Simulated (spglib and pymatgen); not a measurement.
```yaml
crystal:
  lattice:
    - [5.56023, -5.45390, 0.00000]
    - [5.56023, 5.45390, 0.00000]
    - [-4.90788, 0.00000, 5.71351]
  atoms:
    - { symbol: K, position: [0.28668, 0.71332, 0.75000] }
    - { symbol: K, position: [0.71332, 0.28668, 0.25000] }
    - { symbol: Bi, position: [0.28026, 0.71974, 0.25000] }
    - { symbol: Bi, position: [0.71974, 0.28026, 0.75000] }
    - { symbol: W, position: [0.81023, 0.80103, 0.28596] }
    - { symbol: W, position: [0.18977, 0.19897, 0.71404] }
    - { symbol: W, position: [0.19897, 0.18977, 0.21404] }
    - { symbol: W, position: [0.80103, 0.81023, 0.78596] }
    - { symbol: O, position: [0.54335, 0.72699, 0.18386] }
    - { symbol: O, position: [0.45665, 0.27301, 0.81614] }
    - { symbol: O, position: [0.27301, 0.45665, 0.31614] }
    - { symbol: O, position: [0.72699, 0.54335, 0.68386] }
    - { symbol: O, position: [0.86574, 0.55984, 0.13367] }
    - { symbol: O, position: [0.13426, 0.44016, 0.86633] }
    - { symbol: O, position: [0.44016, 0.13426, 0.36633] }
    - { symbol: O, position: [0.55984, 0.86574, 0.63367] }
    - { symbol: O, position: [0.86998, 0.75402, 0.55712] }
    - { symbol: O, position: [0.13002, 0.24598, 0.44288] }
    - { symbol: O, position: [0.24598, 0.13002, 0.94288] }
    - { symbol: O, position: [0.75402, 0.86998, 0.05712] }
    - { symbol: O, position: [0.90768, 0.12440, 0.97189] }
    - { symbol: O, position: [0.09232, 0.87560, 0.02811] }
    - { symbol: O, position: [0.87560, 0.09232, 0.52811] }
    - { symbol: O, position: [0.12440, 0.90768, 0.47189] }
```

### Question
Convert this structure to an XYZ file.

### Answer

```xyz
24
Lattice="5.5602 -5.4539 0.0000 5.5602 5.4539 0.0000 -4.9079 0.0000 5.7135" Properties=species:S:1:pos:R:3 pbc="T T T"
K      1.8793     2.3269     4.2851
K      4.3333    -2.3269     1.4284
Bi     4.3333     2.3969     1.4284
Bi     1.8793    -2.3969     4.2851
W      7.5555    -0.0502     1.6338
W     -1.3429     0.0502     4.0797
W      1.1110    -0.0502     1.2229
W      5.1016     0.0502     4.4906
O      6.1610     1.0016     1.0505
O      0.0516    -1.0016     4.6630
O      2.5055     1.0016     1.8063
O      3.7071    -1.0016     3.9072
O      7.2705    -1.6683     0.7637
O     -1.0579     1.6683     4.9498
O      1.3960    -1.6683     2.0930
O      4.8166     1.6683     3.6205
O      6.2955    -0.6324     3.1831
O     -0.0830     0.6324     2.5304
O     -2.5369    -0.6324     5.3872
O      8.7495     0.6324     0.3264
O      0.9687    -4.2719     5.5529
O      5.2439     4.2719     0.1606
O      2.7900    -4.2719     3.0174
O      3.4226     4.2719     2.6961
```

Coordinates from mp-23136 of the Materials Project (computed, not measured). Worked out with spglib and pymatgen to 0.01 Å.
